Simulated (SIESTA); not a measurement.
Worked example: self-consistent single point of SnO₂ (Pnnm, 6 atoms in the cell) in SIESTA.

Computed with LDA PW92, numerical atomic orbitals DZP, PseudoDojo LDA standard norm-conserving potentials (rewritten from UPF to PSML) run with SIESTA.

```xyz
6
Lattice="4.7914 0.0000 0.0000 0.0000 4.8700 0.0000 0.0000 0.0000 3.2432" Properties=species:S:1:pos:R:3 pbc="T T T"
Sn     2.3957     2.4350     1.6216
Sn     0.0000     0.0000     0.0000
O      1.3984     1.5635     0.0000
O      3.3930     3.3065     0.0000
O      3.7940     0.8715     1.6216
O      0.9973     3.9985     1.6216
```

Reference input (self-consistent single point, DFT, GGA PBEsol, numerical atomic orbitals DZP, PseudoDojo PBEsol standard norm-conserving potentials (rewritten from UPF to PSML)): XC.functional = GGA; XC.authors = PBEsol; potentials = PseudoDojo PBEsol standard; PAO.BasisSize = DZP; PAO.EnergyShift = 0.01 Ry; MeshCutoff = 350 Ry; kgrid.MonkhorstPack = 5 5 7; OccupationFunction = FD; ElectronicTemperature = 10 K; MaxSCFIterations = 150; SCF.Mixer.Method = Pulay; SCF.Mixer.Weight = 0.1. This run's input differs from it in these lines:

```diff
@@ -1,2 +1,2 @@
-# files in the folder: Sn.psml O.psml (PseudoDojo PBEsol standard)
+# files in the folder: Sn.psml O.psml (PseudoDojo LDA standard)
 SystemName  SnO2
@@ -26,4 +26,4 @@
 
-XC.functional                GGA
-XC.authors                   PBEsol
+XC.functional                LDA
+XC.authors                   PW92
 PAO.BasisSize                DZP
```

Output, abridged:

```
        iscf     Eharris(eV)        E_KS(eV)     FreeEng(eV)     dDmax    Ef(eV) dHmax(eV)
   scf:    1    -6051.803372    -6065.466200    -6065.466200  1.675635 -6.694970  6.561282
   scf:    2    -6070.324858    -6068.027217    -6068.027217  0.053915 -6.623432  5.317476
   scf:    3    -6071.950878    -6070.912505    -6070.912505  0.184934 -6.234446  1.789238
   scf:    4    -6070.944057    -6070.964926    -6070.964926  0.078213 -6.052583  0.673918
   scf:    5    -6071.048904    -6071.020557    -6071.020557  0.026721 -6.148079  0.101806
   scf:    6    -6071.022835    -6071.022095    -6071.022095  0.004118 -6.152198  0.007467
   [... lines left out ...]
mix: Pulay -- inversion failed, > SVD [rank/size] 6 / 7
   scf:    9    -6071.022115    -6071.022115    -6071.022115  0.000022 -6.154726  0.001692
mix: Pulay -- inversion failed, > SVD [rank/size] 5 / 7
   scf:   10    -6071.022116    -6071.022115    -6071.022115  0.000033 -6.154620  0.000826
mix: Pulay -- inversion failed, > SVD [rank/size] 4 / 7
   scf:   11    -6071.022115    -6071.022115    -6071.022115  0.000036 -6.154473  0.000230
mix: Pulay -- inversion failed, > SVD [rank/size] 4 / 7
   scf:   12    -6071.022115    -6071.022115    -6071.022115  0.000006 -6.154467  0.000205
SCF Convergence by DM+H criterion
max |DM_out - DM_in|         :     0.0000059138
max |H_out - H_in|      (eV) :     0.0002054569
SCF cycle converged after 12 iterations

Using DM_out to compute the final energy and forces

siesta: E_KS(eV) =            -6071.0221

siesta: E_KS - E_eggbox =     -6071.0221

siesta: Atomic forces (eV/Ang):
     1    0.000000    0.000000   -0.000000
     2   -0.000000    0.000000   -0.000000
     3    0.165621    0.099969    0.000000
     4   -0.165621   -0.099969    0.000000
     5    0.165621   -0.099969    0.000000
     6   -0.165621    0.099969    0.000000
   Tot   -0.000000    0.000000    0.000000
   Max    0.165621
   Res    0.091195    sqrt( Sum f_i^2 / 3N )
   Max    0.165621    constrained

   [... lines left out ...]
siesta: FreeEng =     -6071.022115
siesta: Cell volume =         75.675528 Ang**3
siesta:         -72.48826072        -74.40206255  kBar
   [... lines left out ...]
   4  6.467   1.659   0.066   1.692   1.522   1.683  -0.078  -0.033  -0.073
   [... 5 lines left out ...]

mulliken: Qtot =       52.000

Mulliken Atomic Populations:
Atom #   charge [q] valence [e]  Species
     1     0.934282   13.065718  Sn
     2     0.934282   13.065718  Sn
     3    -0.467141    6.467141  O
     4    -0.467141    6.467141  O
     5    -0.467141    6.467141  O
     6    -0.467141    6.467141  O
 Total     0.000000
```

The run converged in 12 iterations. Against the reference run the pressure goes from -1.93 to -7.25 GPa, the largest force goes from 0.132 to 0.193 eV/Å and the gap on the mesh goes from 0.525 to 0.504 eV.

The starting cell comes from a database of computed structures (which also holds hypothetical and non-ambient phases and stackings), without a prior relaxation at this level. Its lattice was rescaled by a random factor within 2.5 % of one. Values carry the incompleteness of an atom-centred basis. With a pressure of about -7 GPa the cell is away from its equilibrium volume at this level.

Cost on one core of a shared machine: roughly 30 s.
